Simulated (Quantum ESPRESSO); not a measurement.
```xyz
10
Lattice="0.0000 4.0002 4.0002 4.0002 0.0000 4.0002 4.0002 4.0002 0.0000" Properties=species:S:1:pos:R:3 pbc="T T T"
Sr     2.0001     2.0001     2.0001
Sr     6.0003     6.0003     6.0003
Nb     0.0000     0.0000     0.0000
Ga     4.0002     4.0002     4.0002
O      2.0463     4.0002     4.0002
O      5.9541     4.0002     4.0002
O      4.0002     2.0463     4.0002
O      4.0002     5.9541     4.0002
O      4.0002     4.0002     2.0463
O      4.0002     4.0002     5.9541
```
The cell was made here from a computed Materials Project entry: O5 and its equivalents moved by 0.04 Å along (1.00, 0.00, 0.00), space group kept. The parent is Sr2NbGaO6 in Fm-3m; whether this form has been observed was not checked. Stability against distortions was not tested. The run has no spin polarisation.

A lattice sum over point charges, one formal value an element (Sr +2, Nb +5, Ga +3, O -2), with no Sternheimer factor, costs far less than a self-consistent run. Taken along the main axis of each site's self-consistent tensor, it gives:

```json
[
 {"site": "O (atoms 5, 6, 7, 8, 9, 10)", "V along that axis, point charges (a.u.)": "0.194"}
]
```

**Question.** How do the values of a PBE PAW density (pw.x of a modified build of Quantum ESPRESSO, JTH datasets) with the all-electron reconstruction of Petrilli and co-workers compare?

**Answer.** 
```tsv
site	Vzz, PAW (a.u.)	PAW over point charges
O	0.363	1.9
```
  Cores are frozen. Against all-electron runs on small test molecules, this scheme's |Vzz| missed by −2 to +6 % on O.
